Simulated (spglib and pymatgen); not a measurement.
Space group Fd-3m, origin choice 1 (No. 227); a = 11.153 Å, b = 11.153 Å, c = 11.153 Å, α = 90.00°, β = 90.00°, γ = 90.00°

| atom | site | symmetry | x | y | z |
|---|---|---|---|---|---|
| Er | 16d | .-3m | 0.6250 | 0.6250 | 0.6250 |
| Cd | 8a | -43m | 0.0000 | 0.0000 | 0.0000 |
| S | 32e | .3m | 0.3827 | 0.3827 | 0.3827 |

### Question
Decompose the zone-centre vibrations into irreducible representations and say which are IR or Raman active.

### Answer
Point group m-3m, 14 atoms in the primitive cell, 42 modes. Γ = A1g + Eg + T1g + 3T2g + 2A2u + 2Eu + 5T1u + 2T2u. Acoustic: T1u. IR active: 4T1u. Raman active: A1g + Eg + 3T2g. Silent: T1g + 2A2u + 2Eu + 2T2u. (Labels as in phonopy's character tables, standard setting.)

### Question
Which tensor components does the point group allow?

### Answer
```
Quantity                                                                                Value
------------------------  -------------------------------------------------------------------
Point group                                                                              m-3m
Centre of inversion                                                                       yes
Chiral (Sohncke) group                                                                     no
Spontaneous polarisation                                                            forbidden
Dielectric tensor                                       1 independent; non-zero ε11, ε22, ε33
Piezoelectric tensor                                                                 all zero
Elastic tensor            3 independent; non-zero C11, C12, C13, C22, C23, C33, C44, C55, C66
```

(Cartesian frame: a along x, b in the xy plane; Voigt indices.)

Structure: Materials Project mp-3041, relaxed with DFT. Worked out with spglib and pymatgen to 0.01 Å.
